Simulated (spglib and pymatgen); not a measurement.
**Sr$_{2}$NdMn$_{2}$O$_{7}$ structure problem**

A powder of Sr₂NdMn₂O₇ is tetragonal.

Simulated powder pattern, Mo Kα, λ = 0.71073 Å (kinematic, ideal powder, no thermal factors, no anomalous dispersion; the 18 strongest lines at most, above 1 %, up to 2θ = 45°):

```
2θ (°)  I/Imax (%)
------  ----------
4.05            26
10.61           14
14.56          100
14.75           66
17.66           12
19.17           31
20.37           15
20.92           43
25.24           19
25.58           44
29.36           18
29.75           14
33.27          9.7
33.36           12
35.64          8.6
36.32          8.6
39.40          8.7
39.63           11
```

Q: Index the lines and give the lattice centring and cell parameters.

A: Centring I, a = b = 3.9151 Å, c = 20.1014 Å, α = β = γ = 90.00°. Lines: 4.05° (002), 10.61° (101), 14.56° (105), 14.75° (110), 17.66° (107), 19.17° (116), 20.37° (0 0 10), 20.92° (200), 25.24° (1 1 10), 25.58° (215), 29.36° (2 0 10), 29.75° (220), 33.27° (305), 33.36° (310), 35.64° (316), 36.32° (2 2 10), 39.40° (3 1 10), 39.63° (325). The structure behind the pattern has space group I4/mmm (No. 139); the lines alone need not fix it.

Coordinates from mp-1218717 of the Materials Project (computed, not measured). By spglib and pymatgen, symprec 0.01 Å.
